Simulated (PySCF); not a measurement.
Gas-phase reaction: CCl4 + C3H4 (cyclic) + C4H8 (cyclic) → 4 C2H3Cl

Method: PySCF energies plus ideal-gas RRHO corrections (1 bar). † marks an energy on the PBE0/def2-TZVP geometry and frequencies. MP2 freezes the core. All species are closed-shell singlets. B3LYP is the form with VWN-RPA correlation. MP2 isn't extrapolated to the basis-set limit.

B3LYP/def2-TZVP† gives ΔH°(298 K) = -181 kJ.

Task: What do MP2/def2-TZVPP†, ωB97X-V/def2-TZVP†, PBE0/def2-QZVP† give?

Result: MP2/def2-TZVPP†: -97 kJ; ωB97X-V/def2-TZVP†: -94 kJ; PBE0/def2-QZVP†: -108 kJ. For scale, ΔH°(298 K) is -181 kJ at this level, -112 kJ at ωB97M-V/def2-TZVP†, and runs from -208 to -1 kJ over the 19 levels computed.
